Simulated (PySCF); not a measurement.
Gas-phase reaction: 2 HBNH + 3 H₂ → 2 BH₃ + 2 NH₂

Method: PySCF energies plus ideal-gas RRHO corrections (1 bar). † marks an energy on the PBE0/def2-TZVP geometry and frequencies; other levels use their own. MP2 and CCSD(T) freeze the core. 6-31G* has spherical d functions here. Open shells (unrestricted): NH₂ (multiplicity 2); the rest are closed-shell singlets. B3LYP is the form with VWN-RPA correlation. HBNH: computed as isolated molecules; such fragments, hydroxides, amides, oligomers or adducts are transient or little studied in the gas. MP2 isn't extrapolated to the basis-set limit; its ΔH°(298 K) is 518.0 kJ in def2-SVP and 507.6 kJ in def2-TZVPP. CCSD(T) isn't extrapolated to the basis-set limit; its ΔH°(298 K) is 470.0 kJ in def2-SVP and 452.6 kJ in def2-TZVPP. The harmonic model lacks anharmonicity and excited electronic states, which grow with temperature; levels with a mode under 35 cm⁻¹ are left out.

```json
[
 {"level": "B3LYP/6-31G*", "ΔE electronic, kJ": "418", "ΔH°(298 K), kJ": "437", "ΔS°(298 K), J/K": "-44", "ΔG°(1800 K), kJ": "575"},
 {"level": "CCSD(T)/def2-SVP†", "ΔE electronic, kJ": "451", "ΔH°(298 K), kJ": "470", "ΔS°(298 K), J/K": "-45", "ΔG°(1800 K), kJ": "609"},
 {"level": "CCSD(T)/def2-TZVPP†", "ΔE electronic, kJ": "434", "ΔH°(298 K), kJ": "453", "ΔS°(298 K), J/K": "-45", "ΔG°(1800 K), kJ": "591"},
 {"level": "HF/6-31G*", "ΔE electronic, kJ": "183", "ΔH°(298 K), kJ": "203", "ΔS°(298 K), J/K": "-40", "ΔG°(1800 K), kJ": "331"},
 {"level": "HF/def2-TZVP†", "ΔE electronic, kJ": "211", "ΔH°(298 K), kJ": "230", "ΔS°(298 K), J/K": "-45", "ΔG°(1800 K), kJ": "369"},
 {"level": "M06-2X/def2-TZVP†", "ΔE electronic, kJ": "465", "ΔH°(298 K), kJ": "484", "ΔS°(298 K), J/K": "-45", "ΔG°(1800 K), kJ": "623"},
 {"level": "MP2/def2-TZVPP†", "ΔE electronic, kJ": "489", "ΔH°(298 K), kJ": "508", "ΔS°(298 K), J/K": "-45", "ΔG°(1800 K), kJ": "646"},
 {"level": "PBE0/def2-SVP†", "ΔE electronic, kJ": "434", "ΔH°(298 K), kJ": "453", "ΔS°(298 K), J/K": "-45", "ΔG°(1800 K), kJ": "592"},
 {"level": "r2SCAN/def2-TZVP†", "ΔE electronic, kJ": "429", "ΔH°(298 K), kJ": "448", "ΔS°(298 K), J/K": "-45", "ΔG°(1800 K), kJ": "587"},
 {"level": "ωB97X-V/def2-TZVP†", "ΔE electronic, kJ": "420", "ΔH°(298 K), kJ": "439", "ΔS°(298 K), J/K": "-45", "ΔG°(1800 K), kJ": "578"}
]
```
ΔH° is lowest at HF/6-31G* and highest at MP2/def2-TZVPP†. No reference value is set beside these.
